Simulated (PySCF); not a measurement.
Gas-phase reaction: 4 Ge2H6 + 2 GeO = 3 Ge3H8 + GeO2, at 2500 K and a standard pressure of 1 bar. Level: B3LYP/6-31G*.

Computed with PySCF and rigid-rotor harmonic-oscillator thermochemistry at 1 bar. 6-31G* has spherical d functions here. All species are closed-shell singlets. B3LYP is the form with VWN-RPA correlation. Ge: all electrons, no relativistic terms. GeO2: computed as isolated molecules; such fragments, hydroxides, amides, oligomers or adducts are transient or little studied in the gas. The harmonic model lacks anharmonicity and excited electronic states, which grow with temperature; levels with a mode under 35 cm⁻¹ are left out. Internal rotation in Ge2H6, Ge3H8 is treated as a harmonic vibration of one conformer, which makes the entropy rough.

```csv
species,E (Ha),H(2500 K) − E (kJ/mol),S°(2500 K) (J/mol/K)
Ge2H6,-4156.91449,475.3,596.0
GeO,-2151.88134,94.1,298.5
Ge3H8,-6234.78656,668.2,812.3
GeO2,-2227.03857,157.0,369.2
```
E: electronic energy; H − E holds the zero-point and thermal terms. 1 Ha = 2625.5 kJ/mol.

Question: Work out ΔH°, ΔS°, ΔG° and log10 K from these numbers.

Answer: 1. ΔE = 3×(-6234.78656) + 1×(-2227.03857) − 4×(-4156.91449) − 2×(-2151.88134) = 0.02239 Ha = 58.8 kJ.
2. Δ(H − E) = 3×(668.2) + 1×(157.0) − 4×(475.3) − 2×(94.1) = 72.2 kJ, so ΔH° = 131.0 kJ.
3. ΔS° = 3×(812.3) + 1×(369.2) − 4×(596.0) − 2×(298.5) = -174.9 J/K; the number of gas molecules changes by -2.
4. ΔG° = ΔH° − TΔS° = 131.0 − 2500×(-174.9)/1000 = 568.2 kJ.
5. log10 K = −ΔG°/(RT ln 10) = -11.87, with RT ln 10 = 47.86 kJ/mol; at standard pressures the reactants are favoured.
6. A shift of 10 kJ in ΔE would move log10 K by 0.21 here.
For scale, ΔH°(298 K) is 66 kJ at this level, 18 kJ at ωB97M-V/def2-TZVP†, and runs from -66 to 70 kJ over the 18 levels computed († marks an energy on the PBE0/def2-TZVP geometry).
